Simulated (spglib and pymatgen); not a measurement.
Simulated powder pattern, Fe Kα, λ = 1.93735 Å (kinematic, ideal powder, no thermal factors, no anomalous dispersion; the 14 strongest lines at most, above 1 %, up to 2θ = 90°):

| 2θ (°) | I/Imax (%) |
|---|---|
| 17.48 | 43 |
| 20.24 | 30 |
| 28.19 | 32 |
| 28.73 | 77 |
| 29.34 | 24 |
| 29.82 | 100 |
| 38.06 | 18 |
| 39.02 | 27 |
| 39.37 | 21 |
| 41.14 | 70 |
| 42.61 | 30 |
| 44.69 | 19 |
| 53.01 | 23 |
| 61.94 | 22 |

Which structure gives this pattern?
A. Rb3TbCl6, C2/c (No. 15), a = 25.8206 Å, b = 7.9548 Å, c = 12.8215 Å, α = γ = 90.00°, β = 99.34°
B. Rb3SbCl6, Fm-3m (No. 225), a = b = c = 11.4016 Å, α = β = γ = 90.00°
C. RbSrCl3, R-3, hexagonal axes (No. 148), a = b = 7.6748 Å, c = 21.4191 Å, α = β = 90.00°, γ = 120.00°
D. Cs3TbCl6, Fm-3m (No. 225), a = b = c = 11.7650 Å, α = β = γ = 90.00°

A, Rb3TbCl6, C2/c (No. 15), a = 25.8206 Å, b = 7.9548 Å, c = 12.8215 Å, α = γ = 90.00°, β = 99.34°

Other candidates: RbSrCl3, DFT-relaxed, Materials Project mp-998755; Rb3SbCl6, DFT-relaxed, Materials Project mp-1110728; Cs3TbCl6, DFT-relaxed, Materials Project mp-1112345.

Coordinates from mp-1209455 of the Materials Project (computed, not measured). (spglib and pymatgen; tolerance 0.01 Å.)
